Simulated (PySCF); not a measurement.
Gas-phase reaction: 2 GeHF3 + 2 CH3GeH3 + CH2F2 → 4 GeH2F2 + C3H8

Energies from PySCF, thermal terms from the rigid-rotor harmonic-oscillator model, ideal gas at 1 bar. † marks an energy on the PBE0/def2-TZVP geometry and frequencies; other levels use their own. MP2 and CCSD(T) freeze the core. All species are closed-shell singlets. Ge: all electrons, no relativistic terms. GeHF3, GeH2F2: computed as isolated molecules; such fragments, hydroxides, amides, oligomers or adducts are transient or little studied in the gas. MP2 isn't extrapolated to the basis-set limit; its ΔH°(298 K) is -196.2 kJ in def2-SVP and -188.0 kJ in def2-TZVPP. CCSD(T) isn't extrapolated to the basis-set limit; its ΔH°(298 K) is -186.1 kJ in def2-SVP and -175.7 kJ in def2-TZVPP. The harmonic model lacks anharmonicity and excited electronic states, which grow with temperature; levels with a mode under 35 cm⁻¹ are left out. Internal rotation in CH3GeH3, C3H8 is treated as a harmonic vibration of one conformer, which makes the entropy rough.

```
level                ΔE electronic, kJ  ΔH°(298 K), kJ  ΔS°(298 K), J/K  ΔG°(600 K), kJ
-------------------  -----------------  --------------  ---------------  --------------
CCSD(T)/def2-SVP†                 -192            -186                3            -187
CCSD(T)/def2-TZVPP†               -182            -176                3            -177
MP2/def2-TZVPP†                   -194            -188                3            -189
PBE/def2-TZVP†                    -179            -173                3            -174
PBE0/def2-SVP†                    -171            -166                3            -166
PBE0/def2-TZVP                    -180            -174                3            -175
```
ΔH° is lowest at MP2/def2-TZVPP† and highest at PBE0/def2-SVP†. No reference value is set beside these.
